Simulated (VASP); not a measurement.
# Lattice of RbAu5 across functionals and dispersion corrections

Which functional gives the lattice of RbAu5 as experiment finds it, and is a dearer one worth its cost? The levels: PBEsol, LDA, PBE, r2SCAN and PBEsol + D3(BJ). The start is a cell from a database of measured crystal structures.

Main program and level: VASP 6.6.1; PBEsol; plane waves and PAW (Rb_sv, Au), in the first sound run; inputs show where later runs differ.

### 1. The structure

Before any relaxation, the start is as follows. The structure is hexagonal, space group P6/mmm (No. 191). Conventional cell: a = 5.762 Å, b = 5.762 Å, c = 4.442 Å, α = 90.00°, β = 90.00°, γ = 120.00°. Nearest to Rb lie 18 Au at 3.33 to 3.64 Å. Nearest to Au lie 9 Au at 2.77 to 3.33 Å and 3 Rb at 3.33 Å. Nearest to Au lie 8 Au at 2.77 to 2.88 Å and 4 Rb at 3.64 Å. Farther neighbours are not listed.

Structure file:

```xyz
6
Lattice="5.7620 0.0000 0.0000 -2.8810 4.9900 0.0000 0.0000 0.0000 4.4420" Properties=species:S:1:pos:R:3 pbc="T T T"
Rb    0.0000    0.0000    0.0000
Au    0.0000    3.3267    0.0000
Au    2.8810    1.6633    0.0000
Au    2.8810    0.0000    2.2210
Au    1.4405    2.4950    2.2210
Au   -1.4405    2.4950    2.2210
```

### 2. Relaxation with PBEsol

Properties are meant for the cell that this level of theory prefers, so cell and atoms are relaxed first (ISIF = 3) until forces and stress are small; EDIFFG sets the threshold. PBEsol restores the gradient expansion of exchange and is tuned for the cells of solids.

File INCAR:

```
SYSTEM = RbAu5
PREC = Accurate
ENCUT = 520
EDIFF = 1E-06
NELM = 100
ISMEAR = -1
SIGMA = 0.05
LREAL = .FALSE.
ALGO = Normal
GGA = PS
NBANDS = 39
LASPH = .TRUE.
LORBIT = 11
LWAVE = .FALSE.
LCHARG = .FALSE.
KPAR = 2
IBRION = 2
NSW = 60
ISIF = 3
EDIFFG = -0.01
```

File POSCAR:

```
RbAu5
1.0
    5.7620000000      0.0000000000      0.0000000000
   -2.8810000000      4.9900383766      0.0000000000
    0.0000000000      0.0000000000      4.4420000000
Rb Au
1 5
Direct
    0.0000000000      0.0000000000      0.0000000000
    0.3333333333      0.6666666667      0.0000000000
    0.6666666667      0.3333333333      0.0000000000
    0.5000000000      0.0000000000      0.5000000000
    0.5000000000      0.5000000000      0.5000000000
    0.0000000000      0.5000000000      0.5000000000
```

File KPOINTS:

```
Automatic mesh
0
Gamma
5 5 5
0 0 0
```

The projector-augmented-wave data sets are Rb_sv and Au (PBE family, release 64).

Command:

```console
mpirun -np 2 vasp_std
```

The log of the run:

```text
[banner, memory and clock lines left out]
running    2 mpi-ranks, on    1 nodes
 distrk:  each k-point on    1 cores,    2 groups
 distr:  one band on    1 cores,    1 groups

 POSCAR found type information on POSCAR RbAu
 POSCAR found :  2 types and       6 ions
|                                                                             |
|               ----> ADVICE to this user running VASP <----                  |
|                                                                             |
|     You enforced a specific xc type in the INCAR file but a different       |
|     [... a line on the potential file left out ...]
|     I HOPE YOU KNOW WHAT YOU ARE DOING!                                     |
|                                                                             |

 LDA part: xc-table for (Slater+PW92), standard interpolation
 POSCAR, INCAR and KPOINTS ok, starting setup
 FFT: planning ... GRIDC
 FFT: planning ... GRID_SOFT
 FFT: planning ... GRID
 WAVECAR not read
 entering main loop
       N       E                     dE             d eps       ncg     rms          rms(c)
DAV:   1     0.411279637375E+03    0.41128E+03   -0.32386E+04  1170   0.157E+03
DAV:   2    -0.725101310636E+01   -0.41853E+03   -0.39382E+03  1283   0.326E+02
DAV:   3    -0.232488772117E+02   -0.15998E+02   -0.15758E+02  1371   0.597E+01
DAV:   4    -0.236749431768E+02   -0.42607E+00   -0.42570E+00  1680   0.844E+00
DAV:   5    -0.236801776983E+02   -0.52345E-02   -0.52342E-02  1423   0.852E-01    0.181E+01
DAV:   6    -0.216149672486E+02    0.20652E+01   -0.66945E+00  1296   0.154E+01    0.112E+01
DAV:   7    -0.215532913408E+02    0.61676E-01   -0.29414E-01  1287   0.343E+00    0.598E+00
DAV:   8    -0.215307441922E+02    0.22547E-01   -0.36148E-02  1318   0.188E+00    0.639E-01
DAV:   9    -0.215295460290E+02    0.11982E-02   -0.49097E-03  1279   0.812E-01    0.935E-02
DAV:  10    -0.215296051043E+02   -0.59075E-04   -0.53713E-04  1372   0.138E-01    0.458E-02
DAV:  11    -0.215296237044E+02   -0.18600E-04   -0.11029E-04  1328   0.102E-01    0.217E-02
DAV:  12    -0.215296245643E+02   -0.85983E-06   -0.16669E-05  1333   0.467E-02    0.521E-03
DAV:  13    -0.215296248872E+02   -0.32294E-06   -0.35017E-06  1099   0.129E-02
   1 F= -.21529625E+02 E0= -.21522276E+02  d E =-.215296E+02
 curvature:   0.00 expect dE= 0.000E+00 dE for cont linesearch  0.000E+00
 trial: gam= 0.00000 g(F)=  0.830E-47 g(S)=  0.149E-02 ort = 0.000E+00 (trialstep = 0.100E+01)
 search vector abs. value=  0.149E-02
 bond charge predicted
       N       E                     dE             d eps       ncg     rms          rms(c)
DAV:   1    -0.215462200895E+02   -0.16596E-01   -0.36855E-01  1184   0.360E+00    0.781E-01
DAV:   2    -0.215314773608E+02    0.14743E-01   -0.40652E-02  1261   0.122E+00    0.273E-01
DAV:   3    -0.215307409216E+02    0.73644E-03   -0.19733E-03  1269   0.228E-01    0.194E-01
DAV:   4    -0.215305950447E+02    0.14588E-03   -0.65098E-04  1426   0.132E-01    0.280E-02
DAV:   5    -0.215305938499E+02    0.11948E-05   -0.54575E-05  1354   0.440E-02    0.180E-02
DAV:   6    -0.215305964501E+02   -0.26002E-05   -0.64862E-06  1207   0.138E-02    0.678E-03
DAV:   7    -0.215305973028E+02   -0.85270E-06   -0.67156E-07   634   0.518E-03
   2 F= -.21530597E+02 E0= -.21523414E+02  d E =-.972416E-03
[...]
3 F= -.21530682E+02 E0= -.21523581E+02  d E =-.105683E-02
[...]
4 F= -.21531219E+02 E0= -.21524314E+02  d E =-.537417E-03
 trial-energy change:   -0.000537  1 .order   -0.000641   -0.000816   -0.000465
 step:   1.2745(harm=  1.2745)  dis= 0.00000  next Energy=   -21.531631 (dE=-0.949E-03)
 bond charge predicted
       N       E                     dE             d eps       ncg     rms          rms(c)
DAV:   1    -0.215357586726E+02   -0.45398E-02   -0.27395E-01  1240   0.279E+00    0.347E-01
DAV:   2    -0.215326537669E+02    0.31049E-02   -0.22411E-03  1282   0.361E-01    0.178E-01
DAV:   3    -0.215314307092E+02    0.12231E-02   -0.18624E-03  1289   0.274E-01    0.488E-02
DAV:   4    -0.215314188755E+02    0.11834E-04   -0.13231E-04  1315   0.666E-02    0.350E-02
DAV:   5    -0.215314194991E+02   -0.62356E-06   -0.53057E-06  1337   0.176E-02
   5 F= -.21531419E+02 E0= -.21524866E+02  d E =-.737781E-03
 curvature:  -1.25 expect dE=-0.100E-04 dE for cont linesearch -0.485E-05
 trial: gam= 0.00000 g(F)=  0.190E-46 g(S)=  0.803E-05 ort =-0.107E-03 (trialstep = 0.693E+00)
 search vector abs. value=  0.803E-05
 reached required accuracy - stopping structural energy minimisation
```

Elapsed: 64 s, on 2 MPI ranks of Intel Xeon 6975P-C (Granite Rapids), shared host; peak memory 0.62 GiB.

Lines that name or quote the potential files are left out of all logs, and their timing lines are given in words.

OUTCAR, selected parts (step 2):

```text
ion  position               nearest neighbor table
   1  0.000  0.000  0.000-   2 3.33   3 3.33   2 3.33   3 3.33   3 3.33   2 3.33   5 3.64   6 3.64
                             5 3.64   6 3.64   6 3.64   6 3.64   5 3.64   5 3.64   4 3.64   4 3.64
   2  0.333  0.667  0.000-   4 2.77   4 2.77   6 2.77   6 2.77   5 2.77   5 2.77   3 3.33   1 3.33
                             3 3.33   1 3.33   1 3.33   3 3.33
   3  0.667  0.333  0.000-   4 2.77   4 2.77   6 2.77   6 2.77   5 2.77   5 2.77   2 3.33   1 3.33
                             2 3.33   1 3.33   1 3.33   2 3.33
   4  0.500  0.000  0.500-   2 2.77   3 2.77   2 2.77   3 2.77   5 2.88   6 2.88   5 2.88   6 2.88
                             1 3.64   1 3.64   1 3.64   1 3.64
   5  0.500  0.500  0.500-   2 2.77   3 2.77   2 2.77   3 2.77   4 2.88   4 2.88   6 2.88   6 2.88
                             1 3.64   1 3.64   1 3.64   1 3.64
   6  0.000  0.500  0.500-   2 2.77   3 2.77   2 2.77   3 2.77   4 2.88   4 2.88   5 2.88   5 2.88
                             1 3.64   1 3.64   1 3.64   1 3.64

  LATTYP: Found a hexagonal cell.
 ALAT       =     5.7620000000
 C/A-ratio  =     0.7709128775

 Subroutine GETGRP returns: Found 24 space group operations
 (whereof 24 operations were pure point group operations)

The static configuration has the point symmetry D_6h.

 Found     15 irreducible k-points:

   k-points           NKPTS =     15   k-points in BZ     NKDIM =     15   number of bands    NBANDS=     39

   dimension x,y,z NGX =    48 NGY =   48 NGZ =   36
   dimension x,y,z NGXF=    96 NGYF=   96 NGZF=   72

   ENCUT  =  520.0 eV  38.22 Ry    6.18 a.u.  10.71 10.71  8.26*2*pi/ulx,y,z

   NELECT =      64.0000    total number of electrons

 k-points in reciprocal lattice and weights: Automatic mesh
   0.00000000  0.00000000  0.00000000       0.008
   0.20000000  0.00000000  0.00000000       0.048
   0.40000000 -0.00000000  0.00000000       0.048
   0.20000000  0.20000000  0.00000000       0.048
   0.40000000  0.20000000  0.00000000       0.048
   0.00000000  0.00000000  0.20000000       0.016
   0.20000000  0.00000000  0.20000000       0.096
   0.40000000 -0.00000000  0.20000000       0.096
   0.20000000  0.20000000  0.20000000       0.096
[...]
0.20000000  0.20000000  0.40000000       0.096
   0.40000000  0.20000000  0.40000000       0.096

 average (electrostatic) potential at core
       1 -32.2533       2 -66.9822       3 -66.9822       4 -67.1495       5 -67.1495
       6 -67.1495

 E-fermi :   6.5243

 k-point     1 :       0.0000    0.0000    0.0000
  band No.  band energies     occupation
    ...
     27       3.5992      2.00000
     28       4.4689      2.00000
     29       4.7702      2.00000
     30       4.7702      2.00000
     31       5.2423      2.00000
     32       7.3362      0.00000
     33       7.3564      0.00000
     34       7.3564      0.00000
     35       8.4657      0.00000
     36       8.4657      0.00000
    ...

 k-point     2 :       0.2000    0.0000    0.0000
  band No.  band energies     occupation
    ...
     27       3.5523      2.00000
     28       4.0026      2.00000
     29       4.2515      2.00000
     30       4.5064      2.00000
     31       4.7651      2.00000
     32       6.8488      0.00303
     33       7.1240      0.00001
     34       7.9709      0.00000
     35       9.0921      0.00000
     36       9.4958      0.00000
    ...

 k-point     3 :       0.4000   -0.0000    0.0000
  band No.  band energies     occupation
    ...
     28       3.4618      2.00000
     29       3.4726      2.00000
     30       3.6955      2.00000
     31       4.7571      2.00000
     32       6.5209      1.03382
     33       6.5886      0.43344
     34       9.0139      0.00000
     35      10.2021      0.00000
     36      10.7422      0.00000
     37      11.2541      0.00000
    ...

  Total       -0.0056094     -0.0056094     -0.0305820      0.0000000     -0.0000000      0.0000000
  in kB       -0.0706993     -0.0706993     -0.3854478      0.0000000     -0.0000000      0.0000000
  external PRESSURE =      -0.1756155 kB  Pullay stress =       0.0000000 kB

  energy-cutoff  :      520.00
  volume of cell :      127.12
      direct lattice vectors                 reciprocal lattice vectors
     5.730217371  0.000000000  0.000000000     0.174513450  0.100755387  0.000000000
    -2.865108686  4.962513813  0.000000000     0.000000000  0.201510774  0.000000000
    -0.000000000 -0.000000000  4.470312082     0.000000000 -0.000000000  0.223698029

 POSITION                                       TOTAL-FORCE (eV/Angst)
 -----------------------------------------------------------------------------------
      0.00000     -0.00000      0.00000        -0.000000     -0.000000      0.000000
     -0.00000      3.30834      0.00000         0.000000      0.000000      0.000000
      2.86511      1.65417      0.00000        -0.000000     -0.000000     -0.000000
      2.86511     -0.00000      2.23516        -0.000000      0.000000      0.000000
      1.43255      2.48126      2.23516        -0.000000      0.000000      0.000000
     -1.43255      2.48126      2.23516        -0.000000     -0.000000      0.000000
 -----------------------------------------------------------------------------------
    total drift:                               -0.000000      0.000000     -0.000000

  FREE ENERGIE OF THE ION-ELECTRON SYSTEM (eV)
  ---------------------------------------------------
  free  energy   TOTEN  =       -21.5314194991 eV

  energy  without entropy=      -21.5183132752  energy(sigma->0) =      -21.52486639

 reached required accuracy - stopping structural energy minimisation

 total charge
# of ion       s       p       d       tot
------------------------------------------
    1        1.955   5.328   0.047   7.330
    2        0.621   0.305   8.745   9.671
    3        0.621   0.305   8.745   9.671
    4        0.596   0.334   8.721   9.652
    5        0.596   0.334   8.721   9.652
    6        0.596   0.334   8.721   9.652
--------------------------------------------------
tot          4.987   6.939  43.702  55.627

[... 3 further parts left out ...]
```

The k-mesh is coarse for a metal. The PAW data sets were made with PBE, which is usual practice but a small mismatch for other functionals. The run keeps the 24 symmetry operations of its start, so it cannot find a distortion of lower symmetry.

Step by step:

| step | energy less that of the first step (eV) | largest force (eV/Å) | pressure (GPa) | volume (Å³) |
| --- | --- | --- | --- | --- |
| 1 | 0.0000 | 0.0000 | -0.21 | 127.72 |
| 2 | -0.0010 | 0.0000 | 0.11 | 127.21 |
| 3 | -0.0011 | 0.0000 | 0.23 | 127.03 |
| 4 | -0.0016 | 0.0000 | 0.12 | 127.07 |
| 5 | -0.0018 | 0.0000 | -0.02 | 127.12 |

| conventional cell, symmetrised | before | after | change |
| --- | --- | --- | --- |
| a (Å) | 5.762 | 5.730 | -0.6 % |
| b (Å) | 5.762 | 5.730 | -0.6 % |
| c (Å) | 4.442 | 4.470 | +0.6 % |
| volume (Å³/atom) | 21.29 | 21.19 | -0.5 % |

Final coordinates:

```xyz
6
Lattice="5.7302 0.0000 0.0000 -2.8651 4.9625 0.0000 0.0000 0.0000 4.4703" Properties=species:S:1:pos:R:3 pbc="T T T"
Rb    0.0000    0.0000    0.0000
Au    0.0000    3.3083    0.0000
Au    2.8651    1.6542    0.0000
Au    2.8651    0.0000    2.2352
Au    1.4326    2.4813    2.2352
Au   -1.4326    2.4813    2.2352
```

This step gave:

| Quantity | Value |
| --- | --- |
| electrons | 64 |
| bands | 39 |
| irreducible k-points | 15 |
| symmetry operations | 24 |
| free energy (TOTEN) | -21.53 eV |
| energy at zero smearing | -21.52 eV |
| Fermi energy | 6.524 eV |
| pressure | -0.01756 GPa |
| metallic | yes |
| SCF cycles over all ionic steps | 35 |

It ends with forces that vanish by symmetry and a pressure of -0.02 GPa. The volume lies -0.5 % from that of the database's start, which holds the thermal and zero-point expansion of its experiment. The conventional cell has a = 5.730 and c = 4.470 Å.

(Part 1 of 3 ends here.)

[Lines on the potential files, build, host, timing and source positions are cut from VASP's logs without a mark.]

[Logs are printed without paths, hosts, clocks, repeated set-up lines and the standing remarks that a program may print on its own settings, such as how far it seeks lower states.]

[Hosts, paths, dates, database ids (printed as entryN), source tags and the programs' standing remarks are cut or masked in the printed files.]

[A measured line is paired with the nearest computed mode of its activity, which favours agreement.]

[In band tables of VASP the shares of atoms and orbitals are scaled to a sum of 1 inside the atoms' spheres.]
